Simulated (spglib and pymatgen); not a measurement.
The cell below is in an arbitrary setting: basis, origin, orientation and order of atoms are not standard.

```
Cs2TlAgBr6
1.0
   -5.57419     0.00000    -5.57419
    0.00000     0.00000    11.14838
    5.57419     5.57419    11.14838
Ag Br Cs Tl
1 6 2 1
Cartesian
 -1.79311   1.93932   6.13768
 -1.79311   1.93932   3.36687
  3.78108   4.71013  11.71187
  1.01027   1.93932  11.71187
 -1.79311   1.93932   8.90850
  0.97771   1.93932   6.13768
  3.78108   4.74269  17.28606
  0.99399   4.72641   8.92478
  0.99399   4.72641  14.49897
 -1.79311   1.93932   0.56349
```

Problem. Find the space group, the conventional cell and the occupied Wyckoff positions.

Solution. Cubic, point group m-3m, Pearson symbol cF40; the primitive cell holds 10 atoms. Sites, in one of the equivalent choices of origin:

Space group Fm-3m (No. 225); a = 11.148 Å, b = 11.148 Å, c = 11.148 Å, α = 90.00°, β = 90.00°, γ = 90.00°

| atom | site | symmetry | x | y | z |
|---|---|---|---|---|---|
| Cs | 8c | -43m | 0.2500 | 0.2500 | 0.2500 |
| Tl | 4a | m-3m | 0.0000 | 0.0000 | 0.0000 |
| Ag | 4b | m-3m | 0.5000 | 0.5000 | 0.5000 |
| Br | 24e | 4m.m | 0.0000 | 0.0000 | 0.2515 |

Structure: Materials Project mp-1113444, relaxed with DFT. (spglib and pymatgen; tolerance 0.01 Å.)
